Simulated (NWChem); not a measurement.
|  | SMILES | formula | geometry optimised at |
|---|---|---|---|
| A | [O+]#[C-]->[Ag][Cl] | CAgClO | PBE-D3(BJ)/def2-SVP |
| B | [CH3][AlH][I] | CH4AlI | PBE0/def2-SVP |
| C | [F][Mg][OH] | MgHOF | PBE0/def2-SVP |
| D | CB(O)[SiH3] | CH7BOSi | B3LYP/6-31G* (spherical d) |

Rank by lowest singlet excitation energy, lowest first, as NWChem gives it at B3LYP/def2-SVP, TDA; def2 core potentials past Kr. Flexible species stand in one conformer each, which need not be the lowest.

A (3.50 eV), B (4.54 eV), C (5.11 eV), D (5.63 eV)
